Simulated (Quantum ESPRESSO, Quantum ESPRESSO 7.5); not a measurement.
# SiC(10-10), H on both faces: a series in the number of layers

What law, if any, do the results for SiC(10-10), H on both faces follow against the number of layers?

Method: plane-wave DFT, PBE, GBRV ultrasoft pseudopotentials, in Quantum ESPRESSO 7.5.

### 1. Starting point

It takes space group P6_3mc (No. 186, hexagonal). The conventional cell has a = 3.090 Å, b = 3.090 Å, c = 5.070 Å, α = 90.00°, β = 90.00°, γ = 120.00°. Nearest to Si lie 4 C at 1.89 to 1.90 Å. C has 4 Si at 1.89 to 1.90 Å nearest. Farther neighbours are not listed.

Coordinates:

```cif
data_structure
_symmetry_space_group_name_H-M 'P6_3mc'
_symmetry_Int_Tables_number 186
_cell_length_a 3.0900
_cell_length_b 3.0900
_cell_length_c 5.0700
_cell_angle_alpha 90.000
_cell_angle_beta 90.000
_cell_angle_gamma 120.000
_cell_volume 41.92
loop_
_atom_site_label
_atom_site_type_symbol
_atom_site_symmetry_multiplicity
_atom_site_Wyckoff_symbol
_atom_site_fract_x
_atom_site_fract_y
_atom_site_fract_z
_atom_site_occupancy
Si1 Si 2 b 0.66667 0.33333 0.50000 1
C1 C 2 b 0.66667 0.33333 0.87500 1
```

Set-up: All atoms relax in a periodic cell with 16 Å of vacuum in the starting cell; runs with a sawtooth field of 0 and 0.1 V/Å and a dipole correction follow on the relaxed atoms, and bands along a path. Fermi-Dirac smearing of 0.002 Ry. The slabs take the lattice constants of the bulk relaxed by the same program.

Members 4 and 5 took the same steps and show in the table alone.

### 2. Variable-cell relaxation of the reference

The bulk crystal is relaxed in cell and atoms; the members are built on its lattice constants.

ref.vc.in reads:

```
&control
  prefix = 'ref.vc'
  outdir = './out'
  pseudo_dir = './pseudo'
  nstep = 40
  forc_conv_thr = 0.0003
  calculation = 'vc-relax'
/
&system
  ibrav = 0
  nat = 8
  ntyp = 2
  ecutwfc = 50
  ecutrho = 250
  occupations = 'smearing'
  smearing = 'fd'
  degauss = 0.002
/
&electrons
  conv_thr = 1e-09
  mixing_beta = 0.4
  electron_maxstep = 120
/
&ions
/
&cell
  press_conv_thr = 0.3
/
ATOMIC_SPECIES
  Si  28.0850  si_pbe_v1.uspp.F.UPF
  C   12.0110  c_pbe_v1.2.uspp.F.UPF
CELL_PARAMETERS angstrom
  3.09000000000000 0.00000000000000 0.00000000000000
  0.00000000000000 5.07000000000000 0.00000000000000
  0.00000000000000 0.00000000000000 5.35203699538783
ATOMIC_POSITIONS crystal
  Si  0.500000000000 0.500000000000 0.166666666700
  C   0.500000000000 0.875000000000 0.166666666700
  Si  0.000000000000 0.000000000000 0.333333333300
  C   0.000000000000 0.375000000000 0.333333333300
  Si  0.000000000000 0.500000000000 0.666666666700
  C   0.000000000000 0.875000000000 0.666666666700
  Si  0.500000000000 0.000000000000 0.833333333300
  C   0.500000000000 0.375000000000 0.833333333300
K_POINTS automatic
  7 5 4 0 0 0
```

Launch:

```sh
> OMP_NUM_THREADS=1 mpirun -n 4 pw.x -nk 4 -in ref.vc.in > ref.vc.out
```

Log:

```text
Program PWSCF v.7.5 starts
[citation notice left out]

     Parallel version (MPI & OpenMP), running on       4 processor cores
     Number of MPI processes:                 4
     Threads/MPI process:                     1

     MPI processes distributed on     1 nodes
[...]
Current dimensions of program PWSCF are:
     Max number of different atomic species (ntypx) = 10
     Max number of k-points (npk) =  40000
     Max angular momentum in pseudopotentials (lmaxx) =  4
     Found identity + (  0.5000  0.0000 -0.5000) symmetry
     This is a supercell, fractional translations are disabled
     Message from routine setup:
     using ibrav=0 with symmetry is DISCOURAGED, use correct ibrav instead

     K-points division:     npool     =       4
     Subspace diagonalization in iterative solution of the eigenvalue problem:
     a serial algorithm will be used

     G-vector sticks info
     --------------------
     sticks:   dense  smooth     PW     G-vecs:    dense   smooth      PW
     Sum        1117     889    265                37815    27021    4361

     Using Slab Decomposition

     bravais-lattice index     =            0
     lattice parameter (alat)  =       5.8393  a.u.
     unit-cell volume          =     565.8250 (a.u.)^3
     number of atoms/cell      =            8
     number of atomic types    =            2
     number of electrons       =        32.00
     number of Kohn-Sham states=           20
     kinetic-energy cutoff     =      50.0000  Ry
     charge density cutoff     =     250.0000  Ry
     scf convergence threshold =      1.0E-09
     mixing beta               =       0.4000
     number of iterations used =            8  plain     mixing
     energy convergence thresh.=      1.0E-04
     force convergence thresh. =      3.0E-04
     press convergence thresh. =      3.0E-01
     Exchange-correlation= SLA  PW   PBE  PBE
                           (   1   4   3   4   0   0   0)
     nstep                     =           40

     celldm(1)=   5.839254  celldm(2)=   0.000000  celldm(3)=   0.000000
     celldm(4)=   0.000000  celldm(5)=   0.000000  celldm(6)=   0.000000

     crystal axes: (cart. coord. in units of alat)
               a(1) = (   1.000000   0.000000   0.000000 )
               a(2) = (   0.000000   1.640777   0.000000 )
               a(3) = (   0.000000   0.000000   1.732051 )

     reciprocal axes: (cart. coord. in units 2 pi/alat)
               b(1) = (  1.000000  0.000000  0.000000 )
               b(2) = (  0.000000  0.609467  0.000000 )
               b(3) = (  0.000000  0.000000  0.577350 )

     PseudoPot. # 1 for Si read from file:
     ./pseudo/si_pbe_v1.uspp.F.UPF
     Pseudo is Ultrasoft + core correction, Zval =  4.0
     Generated by new atomic code, or converted to UPF format
     Using radial grid of  899 points,  6 beta functions with:
                l(1) =   0
                l(2) =   0
                l(3) =   1
                l(4) =   1
                l(5) =   2
                l(6) =   2
     Q(r) pseudized with  8 coefficients,  rinner =    0.900   0.900   0.900
                                                       0.900   0.900

     PseudoPot. # 2 for C  read from file:
     ./pseudo/c_pbe_v1.2.uspp.F.UPF
     Pseudo is Ultrasoft + core correction, Zval =  4.0
     Generated by new atomic code, or converted to UPF format
     Using radial grid of  721 points,  4 beta functions with:
                l(1) =   0
                l(2) =   0
                l(3) =   1
                l(4) =   1
     Q(r) pseudized with  8 coefficients,  rinner =    1.100   1.100   1.100

     atomic species   valence    mass     pseudopotential
     Si                4.00    28.08500     Si( 1.00)
     C                 4.00    12.01100     C ( 1.00)

      2 Sym. Ops. (no inversion) found

   Cartesian axes

     site n.     atom                  positions (alat units)
         1        Si     tau(   1) = (   0.5000000   0.8203883   0.2886751  )
         2        C      tau(   2) = (   0.5000000   1.4356796   0.2886751  )
         3        Si     tau(   3) = (   0.0000000   0.0000000   0.5773503  )
         4        C      tau(   4) = (   0.0000000   0.6152913   0.5773503  )
         5        Si     tau(   5) = (   0.0000000   0.8203883   1.1547005  )
         6        C      tau(   6) = (   0.0000000   1.4356796   1.1547005  )
         7        Si     tau(   7) = (   0.5000000   0.0000000   1.4433757  )
         8        C      tau(   8) = (   0.5000000   0.6152913   1.4433757  )

     number of k points=    44  Fermi-Dirac smearing, width (Ry)=  0.0020
                       cart. coord. in units 2pi/alat
        k(    1) = (   0.0000000   0.0000000   0.0000000), wk =   0.0142857
        k(    2) = (   0.0000000   0.0000000   0.1443376), wk =   0.0285714
        k(    3) = (   0.0000000   0.0000000  -0.2886751), wk =   0.0142857
        k(    4) = (   0.0000000   0.1218935   0.0000000), wk =   0.0285714
        k(    5) = (   0.0000000   0.1218935   0.1443376), wk =   0.0285714
        k(    6) = (   0.0000000   0.1218935  -0.2886751), wk =   0.0285714
        k(    7) = (   0.0000000   0.2437870   0.0000000), wk =   0.0285714
        k(    8) = (   0.0000000   0.2437870   0.1443376), wk =   0.0285714
        k(    9) = (   0.0000000   0.2437870  -0.2886751), wk =   0.0285714
        k(   10) = (   0.1428571   0.0000000   0.0000000), wk =   0.0285714
[...]
k(   44) = (  -0.4285714   0.2437870  -0.1443376), wk =   0.0571429

     Dense  grid:    37815 G-vectors     FFT dimensions: (  30,  50,  54)

     Smooth grid:    27021 G-vectors     FFT dimensions: (  27,  45,  45)

     Estimated max dynamical RAM per process >      74.38 MB

     Estimated total dynamical RAM >     269.81 MB

     Initial potential from superposition of free atoms

     starting charge      31.9972, renormalised to      32.0000
     Starting wfcs are   32 randomized atomic wfcs

     total cpu time spent up to now is        1.3 secs

     per-process dynamical memory:    47.7 Mb

     Self-consistent Calculation

     iteration #  1     ecut=    50.00 Ry     beta= 0.40
     Davidson diagonalization with overlap
     ethr =  1.00E-02,  avg # of iterations =  3.1

     total cpu time spent up to now is        2.9 secs

     total energy              =     -84.19670278 Ry
     estimated scf accuracy    <       1.70748088 Ry

     iteration #  2     ecut=    50.00 Ry     beta= 0.40
[...]
total energy              =     -84.45888926 Ry
[...]
iteration #  6     ecut=    50.00 Ry     beta= 0.40
[...]
End of self-consistent calculation

[...]
the Fermi energy is    11.2112 ev

!    total energy              =     -84.46834405 Ry
     estimated scf accuracy    <          3.2E-12 Ry
     smearing contrib. (-TS)   =      -0.00000000 Ry
     internal energy E=F+TS    =     -84.46834405 Ry

     The total energy is F=E-TS. E is the sum of the following terms:
     one-electron contribution =      21.62511962 Ry
     hartree contribution      =       9.51720681 Ry
     xc contribution           =     -32.40610241 Ry
     ewald contribution        =     -83.20456806 Ry

     convergence has been achieved in   6 iterations

     Forces acting on atoms (cartesian axes, Ry/au):

     atom    1 type  1   force =     0.00000000   -0.00015532    0.00000515
     atom    2 type  2   force =     0.00000000    0.00015531    0.00003078
     atom    3 type  1   force =     0.00000000   -0.00015533   -0.00000513
     atom    4 type  2   force =     0.00000000    0.00015533   -0.00003078
     atom    5 type  1   force =     0.00000000   -0.00015530    0.00000513
     atom    6 type  2   force =     0.00000000    0.00015532    0.00003077
     atom    7 type  1   force =     0.00000000   -0.00015533   -0.00000514
     atom    8 type  2   force =     0.00000000    0.00015532   -0.00003078

     Total force =     0.000444     Total SCF correction =     0.000002

     Computing stress (Cartesian axis) and pressure

          total   stress  (Ry/bohr**3)                   (kbar)     P=       -0.17
   0.00000169   0.00000000   0.00000000            0.25        0.00        0.00
   0.00000000  -0.00000639   0.00000000            0.00       -0.94        0.00
   0.00000000   0.00000000   0.00000131            0.00        0.00        0.19

     Energy error            =      4.2E-06 Ry
     Gradient error          =      1.6E-04 Ry/Bohr
     Cell gradient error     =      9.4E-01 kbar

     number of scf cycles    =   3
     number of bfgs steps    =   2

     enthalpy           old  =     -84.4683398312 Ry
     enthalpy           new  =     -84.4683440458 Ry

     CASE: enthalpy          _new < enthalpy          _old

     new trust radius        =       0.0010326741 bohr
     new conv_thr            =            1.0E-11 Ry

     new unit-cell volume =    566.57921 a.u.^3 (    83.95838 Ang^3 )
     density =      3.17209 g/cm^3

CELL_PARAMETERS (angstrom)
   3.091387151   0.000000000   0.000000000
   0.000000000   5.072860537   0.000000002
   0.000000000   0.000000002   5.353745395

ATOMIC_POSITIONS (crystal)
Si               0.5000000000        0.4995755501        0.1666719472
C                0.5000000000        0.8754244506        0.1666809369
Si               0.0000000000       -0.0004244504        0.3333280537
C                0.0000000000        0.3754244501        0.3333190632
Si               0.0000000000        0.4995755496        0.6666719463
C                0.0000000000        0.8754244500        0.6666809367
Si               0.5000000000       -0.0004244500        0.8333280533
C                0.5000000000        0.3754244500        0.8333190627

[...]
NEW-OLD atomic charge density approx. for the potential
     New effective cutoffs (rho, wfc):  249.77   49.97

     total cpu time spent up to now is       42.7 secs

     per-process dynamical memory:    86.0 Mb

[...]
!    total energy              =     -84.46834473 Ry
[...]
Total force =     0.000036     Total SCF correction =     0.000001
[...]
Self-consistent Calculation

     iteration #  1     ecut=    50.00 Ry     beta= 0.40
     Davidson diagonalization with overlap
     c_bands:  2 eigenvalues not converged
     c_bands:  2 eigenvalues not converged
     c_bands:  1 eigenvalues not converged
     c_bands:  1 eigenvalues not converged
     ethr =  1.00E-06,  avg # of iterations = 18.2

     total cpu time spent up to now is       59.3 secs

     total energy              =     -84.19442272 Ry
     estimated scf accuracy    <       1.72220113 Ry

[...]
iteration # 14     ecut=    50.00 Ry     beta= 0.40
[...]
End of self-consistent calculation

          k = 0.0000 0.0000 0.0000 (  3387 PWs)   bands (ev):

    -6.0178  -2.7426  -2.5038  -1.2852   0.8140   1.7023   3.1724   4.0481
     6.1317   6.1835   8.1128   8.1146   8.2318   9.3153   9.4235   9.4248
    12.1841  13.6423  14.1126  15.4882

          k = 0.0000-0.0000 0.1443 (  3399 PWs)   bands (ev):

    -5.7505  -3.7532  -2.2767  -1.0075   1.0575   1.8403   3.3287   4.4287
     6.3405   6.7465   7.1443   7.6864   8.3952   8.4609   9.1243   9.2639
    12.5166  14.0085  14.5472  15.7168

          k = 0.0000 0.0000-0.2886 (  3378 PWs)   bands (ev):

    -4.9665  -4.9665  -1.6513  -1.6513   1.7184   1.7184   4.3611   4.3611
     6.4729   6.4729   6.9219   6.9219   8.4153   8.4153   8.8182   8.8182
    13.4310  13.4310  15.2441  15.2441

          k = 0.0000 0.1218-0.0000 (  3399 PWs)   bands (ev):

    -5.8249  -3.2169  -2.5880  -1.3241   1.2398   1.8407   2.5436   4.9415
     6.2802   6.8751   7.9478   8.2208   8.2225   8.2983   9.2781   9.2795
    12.3950  12.9061  14.2928  16.2240

          k = 0.0000 0.1218 0.1443 (  3391 PWs)   bands (ev):

    -5.5587  -3.5762  -2.9752  -1.4210   1.7478   2.0527   3.7594   4.3457
     6.4868   6.8946   7.5760   7.8087   7.8412   8.1199   8.7240   9.0747
    12.5905  13.4298  14.5585  15.6756

          k = 0.0000 0.1218-0.2886 (  3390 PWs)   bands (ev):

    -4.7787  -4.7787  -2.2906  -2.2906   2.5139   2.5139   4.6576   4.6576
     5.9482   5.9482   7.0604   7.0604   8.3248   8.3248   8.5725   8.5725
    13.3420  13.3420  14.8586  14.8586

[...]
the Fermi energy is    11.2646 ev

!    total energy              =     -84.46834623 Ry
     estimated scf accuracy    <          2.5E-12 Ry
     smearing contrib. (-TS)   =      -0.00000000 Ry
     internal energy E=F+TS    =     -84.46834623 Ry

     The total energy is F=E-TS. E is the sum of the following terms:
     one-electron contribution =      21.62747334 Ry
     hartree contribution      =       9.51736990 Ry
     xc contribution           =     -32.40665651 Ry
     ewald contribution        =     -83.20653296 Ry

     convergence has been achieved in  14 iterations

     Forces acting on atoms (cartesian axes, Ry/au):

     atom    1 type  1   force =     0.00000000    0.00000351   -0.00000861
     atom    2 type  2   force =     0.00000000   -0.00000351    0.00001484
     atom    3 type  1   force =     0.00000000    0.00000351    0.00000860
     atom    4 type  2   force =     0.00000000   -0.00000351   -0.00001484
     atom    5 type  1   force =     0.00000000    0.00000351   -0.00000860
     atom    6 type  2   force =     0.00000000   -0.00000351    0.00001485
     atom    7 type  1   force =     0.00000000    0.00000351    0.00000860
     atom    8 type  2   force =     0.00000000   -0.00000350   -0.00001484

     Total force =     0.000036     Total SCF correction =     0.000000

     Computing stress (Cartesian axis) and pressure

          total   stress  (Ry/bohr**3)                   (kbar)     P=        0.01
   0.00000019   0.00000000   0.00000000            0.03        0.00        0.00
   0.00000000  -0.00000003  -0.00000000            0.00       -0.00       -0.00
   0.00000000  -0.00000000   0.00000009            0.00       -0.00        0.01

[...]
=------------------------------------------------------------------------------=
   JOB DONE.
=------------------------------------------------------------------------------=
```

Run time: 80 s. Hardware: 4 MPI ranks of Arm Neoverse V1, shared host; peak memory 0.43 GiB; 5.3 min of CPU time.

Little changed from the start: no atom moved by 0.005 Å and no cell edge by 0.1 %.

 The last row is no step: it is a fresh SCF in the final cell with a new plane-wave basis, -0 meV from the row before.

Read from the output:

- free energy: -1149.2504 eV
- Fermi energy: 11.26 eV

[end of part 1 of 11]

[Logs are printed without paths, hosts, clocks, repeated set-up lines and the standing remarks that a program may print on its own settings, such as how far it seeks lower states.]

[Hosts, paths, dates, database ids (printed as entryN), source tags and the programs' standing remarks are cut or masked in the printed files.]

[Maps of the electrostatic potential energy from the unnamed code leave out the sawtooth potential of an applied field or a dipole correction, so their vacuum need not be flat; planar profiles and work functions include it.]
